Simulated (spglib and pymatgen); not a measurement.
## Ho(GaFe)$_{6}$ structure problem

Space group Immm (No. 71); a = 5.005 Å, b = 8.529 Å, c = 8.603 Å, α = β = γ = 90.00°

```json
[
 {"atom": "Ho", "site": "2a", "symmetry": "mmm", "x": "0.0000", "y": "0.0000", "z": "0.0000"},
 {"atom": "Ga", "site": "4j", "symmetry": "mm2", "x": "0.5000", "y": "0.0000", "z": "0.1867"},
 {"atom": "Ga", "site": "4i", "symmetry": "mm2", "x": "0.0000", "y": "0.0000", "z": "0.3451"},
 {"atom": "Ga", "site": "4g", "symmetry": "m2m", "x": "0.0000", "y": "0.3334", "z": "0.0000"},
 {"atom": "Fe", "site": "8k", "symmetry": "-1", "x": "0.2500", "y": "0.2500", "z": "0.2500"},
 {"atom": "Fe", "site": "4h", "symmetry": "m2m", "x": "0.5000", "y": "0.2424", "z": "0.0000"}
]
```

**Question.** Which lines does a powder of this crystal give with Mo Kα radiation (λ = 0.71073 Å)?

**Answer.** Simulated powder pattern, Mo Kα, λ = 0.71073 Å (kinematic, ideal powder, no thermal factors, no anomalous dispersion; the 30 strongest lines at most, above 1 %, up to 2θ = 45°):

```csv
2θ (°),I/Imax (%),hkl
6.73,12,(011)
13.39,18,(112)
15.13,28,(031)
16.33,37,(200)
16.42,70,(103)
16.53,33,(130)
18.91,55,(202)
18.95,54,(220)
19.02,32,(004)
19.04,100,(123)
19.09,59,(132)
19.19,55,(040)
20.28,16,(033)
21.23,52,(222)
21.33,20,(024)
22.33,20,(231)
25.36,13,(143)
26.14,16,(233)
27.94,12,(035)
28.53,15,(303)
30.16,25,(323)
30.19,15,(332)
32.53,14,(235)
33.00,17,(400)
33.19,30,(206)
33.42,20,(260)
33.47,37,(163)
38.45,12,(440)
38.62,20,(246)
41.10,18,(363)
```

The structure is the DFT-relaxed one (GGA, GGA+U or r2SCAN) of Materials Project entry mp-1104739. Analysis: spglib and pymatgen, 0.01 Å.
